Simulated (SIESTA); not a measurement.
Input and output of a self-consistent single point for InN (F-43m, 2 atoms in the cell) (SIESTA).

Computed with GGA PBE with spin-orbit coupling, numerical atomic orbitals DZP, PseudoDojo PBE fully relativistic norm-conserving potentials (rewritten from UPF to PSML) run with SIESTA.

```xyz
2
Lattice="0.0000 2.4441 2.4441 2.4441 0.0000 2.4441 2.4441 2.4441 0.0000" Properties=species:S:1:pos:R:3 pbc="T T T"
In     0.0000     0.0000     0.0000
N      1.2221     1.2221     1.2221
```

Reference input (self-consistent single point, DFT, GGA PBE, numerical atomic orbitals DZP, PseudoDojo PBE standard norm-conserving potentials (rewritten from UPF to PSML)): XC.functional = GGA; XC.authors = PBE; potentials = PseudoDojo PBE standard; PAO.BasisSize = DZP; PAO.EnergyShift = 0.005 Ry; MeshCutoff = 300 Ry; kgrid.MonkhorstPack = 15 15 15; OccupationFunction = FD; ElectronicTemperature = 100 meV; MaxSCFIterations = 150; SCF.Mixer.Method = Pulay; SCF.Mixer.Weight = 0.25. This run's input differs from it in these lines:

```diff
@@ -1,2 +1,2 @@
-# files in the folder: In.psml N.psml (PseudoDojo PBE standard)
+# files in the folder: In.psml N.psml (PseudoDojo PBE fully relativistic)
 SystemName  InN
@@ -34,2 +34,7 @@
 ElectronicTemperature        100.0 meV
+Spin                         spin-orbit
+%block DM.InitSpin
+  1 0.00 0.00 0.00
+  2 0.00 0.00 0.00
+%endblock DM.InitSpin
```

Output, abridged:

```
        iscf     Eharris(eV)        E_KS(eV)     FreeEng(eV)     dDmax    Ef(eV) dHmax(eV)
   scf:    1    -2071.870473    -2084.506921    -2084.506931  0.661839 -7.008168 10.506697
     spin moment: {S} , |S| = {   -0.00000    0.00000   -0.00000 }     0.00000
   scf:    2    -2090.521939    -2088.365222    -2088.365637  0.118635 -5.726039  2.178022
     spin moment: {S} , |S| = {    0.00000    0.00000   -0.00000 }     0.00000
   scf:    3    -2088.636638    -2088.567638    -2088.568155  0.025802 -5.314589  0.570602
     spin moment: {S} , |S| = {    0.00000    0.00000   -0.00000 }     0.00000
   scf:    4    -2088.580398    -2088.574643    -2088.575142  0.019403 -5.381501  0.045590
     spin moment: {S} , |S| = {   -0.00000    0.00000   -0.00000 }     0.00000
   scf:    5    -2088.574605    -2088.574693    -2088.575195  0.000462 -5.369106  0.014888
     spin moment: {S} , |S| = {   -0.00000    0.00000    0.00000 }     0.00000
   scf:    6    -2088.574727    -2088.574720    -2088.575222  0.000709 -5.367594  0.000478
     spin moment: {S} , |S| = {   -0.00000   -0.00000   -0.00000 }     0.00000
   scf:    7    -2088.574720    -2088.574720    -2088.575222  0.000041 -5.367408  0.000865
     spin moment: {S} , |S| = {    0.00000   -0.00000   -0.00000 }     0.00000
SCF Convergence by DM+H criterion
max |DM_out - DM_in|         :     0.0000410513
max |H_out - H_in|      (eV) :     0.0008651987
SCF cycle converged after 7 iterations

Using DM_out to compute the final energy and forces

siesta: E_KS(eV) =            -2088.5747

siesta: E_KS - E_eggbox =     -2088.5747

siesta: Atomic forces (eV/Ang):
     1    0.000729    0.000729    0.000729
     2   -0.000729   -0.000729   -0.000729
   Tot    0.000000    0.000000    0.000000
   Max    0.000729
   Res    0.000729    sqrt( Sum f_i^2 / 3N )
   Max    0.000729    constrained

Stress tensor Voigt[x,y,z,yz,xz,xy] (kbar):     -177.33     -177.33     -177.33       -0.45       -0.45       -0.45
(Free)E + p*V (eV/cell)    -2085.3431
Target enthalpy (eV/cell)    -2088.5752

siesta: Program's energy decomposition (eV):
siesta: Enl(+so)=      -428.845212
   [... lines left out ...]
siesta: FreeEng =     -2088.575222
   [... lines left out ...]
siesta:    -0.110683   -0.000279   -0.000279
siesta:    -0.000279   -0.110683   -0.000279
siesta:    -0.000279   -0.000279   -0.110683

siesta: Cell volume =         29.201420 Ang**3

siesta: Pressure (static):
siesta:                Solid            Molecule  Units
siesta:           0.00120549          0.00120582  Ry/Bohr**3
siesta:           0.11068271          0.11071324  eV/Ang**3
siesta:         177.33325688        177.38216002  kBar
```

The run converged in 7 iterations. Against the reference run the pressure goes from 17.56 to 17.73 GPa and the largest force stays at 0.001 eV/Å.

The starting cell comes from a database of computed structures (which also holds hypothetical and non-ambient phases and stackings), without a prior relaxation at this level. Its lattice was rescaled by a random factor within 2.5 % of one. Values carry the incompleteness of an atom-centred basis. With a pressure of about 18 GPa the cell is away from its equilibrium volume at this level. The run gives no clean gap (levels at the Fermi energy touch, overlap or are partly filled at this smearing), which alone does not show that the compound is a metal.

Cost on one core of a shared machine: roughly 4 min.
